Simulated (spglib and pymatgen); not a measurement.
Space group Ccce, origin choice 1 (No. 68); a = 6.3460 Å, b = 11.6262 Å, c = 6.2983 Å, α = β = γ = 90.00°

```
atom  site  symmetry       x       y       z
----  ----  --------  ------  ------  ------
Sn     16i         1  0.3229  0.1276  0.1753
Ir      4a       222  0.0000  0.0000  0.0000
```

Problem. Expand the sites to the full conventional cell.

Solution. 20 atoms, in fractional coordinates:

```
atom       x       y       z
----  ------  ------  ------
Sn    0.1771  0.1276  0.6753
Sn    0.1771  0.3724  0.1753
Sn    0.1771  0.6276  0.8247
Sn    0.1771  0.8724  0.3247
Sn    0.3229  0.1276  0.1753
Sn    0.3229  0.3724  0.6753
Sn    0.3229  0.6276  0.3247
Sn    0.3229  0.8724  0.8247
Sn    0.6771  0.1276  0.8247
Sn    0.6771  0.3724  0.3247
Sn    0.6771  0.6276  0.6753
Sn    0.6771  0.8724  0.1753
Sn    0.8229  0.1276  0.3247
Sn    0.8229  0.3724  0.8247
Sn    0.8229  0.6276  0.1753
Sn    0.8229  0.8724  0.6753
Ir    0.0000  0.0000  0.0000
Ir    0.0000  0.5000  0.5000
Ir    0.5000  0.0000  0.5000
Ir    0.5000  0.5000  0.0000
```

Structure: Materials Project mp-1080586, relaxed with DFT. Analysis: spglib and pymatgen, 0.01 Å.
